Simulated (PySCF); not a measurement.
Gas-phase reaction: 2 SnH4 + 3 Cl2 ⇌ 2 SnHCl3 + 6 H

Method: PySCF energies plus ideal-gas RRHO corrections (1 bar). † marks an energy on the PBE0/def2-TZVP geometry and frequencies; other levels use their own. Open shells (unrestricted): H (multiplicity 2); the rest are closed-shell singlets. Sn: scalar-relativistic def2 core potential, no spin-orbit coupling. SnHCl3: computed as isolated molecules; such fragments, hydroxides, amides, oligomers or adducts are transient or little studied in the gas.

```csv
level,"ΔH°(298 K), kJ"
PBE/def2-SVP,270
PBE/def2-TZVP†,[?]
PBE0/def2-QZVP†,[?]
PBE0/def2-SVP†,233
LDA/def2-TZVP†,452
```

Task: Some entries are withheld; supply them.

Result: 
- PBE/def2-TZVP†, ΔH°(298 K), kJ: 321
- PBE0/def2-QZVP†, ΔH°(298 K), kJ: 292
